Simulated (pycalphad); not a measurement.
Effect of Al content in Mg-Al-Cu

CALPHAD calculation (pycalphad, COST 507 light-alloy database (1999)), 1 atm. These are 1990s assessments: newer ones move some temperatures and phases. Amounts are mole fractions of atoms.

| alloy | liquidus (K) | first solid | solidus (K) | phases at 490 K |
|---|---|---|---|---|
| Mg-1.967Al-9.018Cu (wt.%) | 883 | hcp | 776 | hcp 0.92, LAVES_C15 0.08 |
| Mg-2.947Al-9.009Cu (wt.%) | ? | hcp | ? | ? |
| Mg-3.926Al-9Cu (wt.%) | 874 | hcp | 801 | hcp 0.89, LAVES_C36 0.11 |
| Mg-7.821Al-8.965Cu (wt.%) | 856 | hcp | 769 | hcp 0.83, QPHASE 0.12, LAVES_C36 0.04 |
| Mg-11.69Al-8.931Cu (wt.%) | 837 | hcp | 730 | hcp 0.79, QPHASE 0.17, TAU 0.04 |
| Mg-15.52Al-8.896Cu (wt.%) | 815 | hcp | 724 | hcp 0.72, TAU 0.22, QPHASE 0.06 |

Some entries are withheld; supply them.


- Mg-2.947Al-9.009Cu (wt.%), liquidus (K): 879
- Mg-2.947Al-9.009Cu (wt.%), solidus (K): 799
- Mg-2.947Al-9.009Cu (wt.%), phases at 490 K: hcp 0.90, LAVES_C36 0.07, LAVES_C15 0.03

Database names, with the compositions (at.%) that they take in these runs: LAVES_C15: Cu 38-45 Mg 33 Al 21-29; LAVES_C36: Cu 30-38 Al 29-37 Mg 33; QPHASE: Al 44 Mg 37 Cu 19; TAU: Al 47 Mg 40-42 Cu 10-13.
